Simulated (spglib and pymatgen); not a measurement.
Film: EuSi3Ir, I4mm (No. 107), a = b = 4.2555 Å, c = 9.9599 Å, α = β = γ = 90.00°.

Substrate: Si, Fd-3m, origin choice 1 (No. 227), a = b = c = 5.4437 Å, α = β = γ = 90.00°; face (001).

Problem. Find a small coincidence cell for low-index faces of EuSi3Ir on Si (001), and its misfit.

Solution. This is not unique; one that fits is lattice matching after Zur and McGill, cells up to 250 Å², about 3 % in length and 1 % in angle, strain as put on the film; geometry alone, chemistry at the interface ignored.

```tsv
film face	film meshes	substrate meshes	area (Å²)	side 1 (Å)	side 2 (Å)	angle (°)	strain 1 (%)	strain 2 (%)
(001)	4	5	74.1	8.61	8.61	90.0	+1.1	+1.1
(100)	none	–	–	–	–	–	–	–
(110)	none	–	–	–	–	–	–	–
(101)	5	8	118.5	10.89	12.17	63.4	+0.5	+2.0
```

Si: Coordinates from mp-149 of the Materials Project (computed, not measured).

Structure: Materials Project mp-1069707, relaxed with DFT. Worked out with spglib and pymatgen to 0.01 Å.
